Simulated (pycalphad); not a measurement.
An equivalent pycalphad script:

```python
from pycalphad import Database, equilibrium, calculate, variables as v
import numpy as np
db = Database('COST507.tdb')
comps = ['AL', 'TI', 'VA']
phases = ['AL11TI5', 'AL2TI', 'AL3M_D022', 'ALM_D019', 'ALTI', 'BCC_A2', 'FCC_A1', 'HCP_A3', 'LIQUID']
eq = equilibrium(db, comps, phases, {v.X('TI'): 0.0439, v.T: np.arange(1850, 499, -25), v.P: 101325, v.N: 1}, output=['HM', 'SM'])
```

Computed with pycalphad from the COST 507 light-alloy database (1999), at 1 atm. The database dates from 1999; later assessments differ in places, in temperatures and in the compounds included. Phase fractions are per mole of atoms. Kinetics are ignored, which matters at the lower temperatures.

Results at three of the temperatures:

```
T = 1675.00 K, P = 101325 Pa, N = 1 mol of atoms
G = -101994 J/mol, H = 48376 J/mol, S = 89.77 J/(mol K)  (SER reference)
chemical potentials (J/mol): Al -98946, Ti -168385
phase             fraction      x(Al)      x(Ti)
LIQUID              1.0000     0.9561     0.0439
```

```
T = 1475.00 K, P = 101325 Pa, N = 1 mol of atoms
G = -84440 J/mol, H = 41942 J/mol, S = 85.68 J/(mol K)  (SER reference)
chemical potentials (J/mol): Al -81286, Ti -153142
phase             fraction      x(Al)      x(Ti)
LIQUID              1.0000     0.9561     0.0439
```

```
T = 1075.00 K, P = 101325 Pa, N = 1 mol of atoms
G = -52761 J/mol, H = 25384 J/mol, S = 72.69 J/(mol K)  (SER reference)
chemical potentials (J/mol): Al -48312, Ti -149661
phase             fraction      x(Al)      x(Ti)
LIQUID              0.8349     0.9969     0.0031
AL3M_D022           0.1651     0.7500     0.2500
```

Changes of the phase set, refined by bisection:

| T (K) | phases above | phases below |
|---|---|---|
| 1417.3 | liquid | AL3M_D022 + liquid |
| 938.0 | AL3M_D022 + liquid | AL3M_D022 + fcc |

Database names, with the compositions (at.%) that they take in these runs: AL3M_D022: Al 75 Ti 25.
